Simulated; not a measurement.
Job for the program: R-BLYP/def2-TZVPPD on FH2Sb (SMILES [F][SbH2]). Elements past Kr take the def2 small-core potentials; no spin–orbit coupling. Files ending in .json are basis or fitting sets from the Basis Set Exchange.

Input for the program:
```yaml
crystal:
  periodic: [false, false, false]
  atoms:
    - {symbol: F, position_ang: [-1.00280435, 0.12670857, 2.83313002]}
    - {symbol: Sb, position_ang: [0.67352405, -0.23789412, 3.78548168]}
    - {symbol: H, position_ang: [0.79355297, -1.85517422, 3.22148188]}
    - {symbol: H, position_ang: [-0.19363967, -0.78974056, 5.17758655]}
basis:
  gaussian:
    orbitals: def2-TZVPPD.json
hamiltonian:
  xc: {name: BLYP}
scf: {lower_state_search: off}
```

The head of its log:

```
WARN dft: RAYON_NUM_THREADS=1 ignored (pool sized by the plan → 1); use --threads N
Functional definition: BLYP
these checks for a lower state are left out or cut short: stability, starts, cluster_reference, orbital_swaps, neighbouring_geometries, increment
integrals: 0.04 GiB planned
728 factors; their error is unknown
mean field: 0.33 GiB planned
mean field evaluation 1: about -9283.8667 eV, gradient 4.5e1 eV
mean field evaluation 2: about -9241.2650 eV, gradient 1.6e2 eV
```

Predict the final total energy.

-341.2964 hartree.
